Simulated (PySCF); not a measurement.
Bonds broken one at a time in the series C F-Cl. All species are isolated molecules in the gas phase. Strings in code marks are SMILES.

The dipole moment from two functionals at the same geometries (PBE0-D3(BJ)/def2-TZVP), both in PySCF: PBE-D3(BJ)/def2-TZVP and PBE0-D3(BJ)/def2-TZVP. 

```
species                           PBE-D3(BJ)/def2-TZVP (D)
--------------------------------  ------------------------
radical fragment (`F[C](F)Cl`)                        0.27
radical fragment (`[Cl]`)                             0.00
whole molecule (`ClC(F)(F)Cl`)                        0.31
radical fragment (`Cl[C](Cl)Cl`)                      0.20
```

**Question.** What does PBE0-D3(BJ)/def2-TZVP give for each?

**Answer.** 
- radical fragment (`F[C](F)Cl`): 0.35
- radical fragment (`[Cl]`): 0.00
- whole molecule (`ClC(F)(F)Cl`): 0.40
- radical fragment (`Cl[C](Cl)Cl`): 0.15
Over these rows, drawn at random from the members with no instability flagged (it was tested for open shells, ions and some series alone), PBE minus PBE0-D3(BJ): mean -0.03 D, from -0.10 D to +0.05 D.
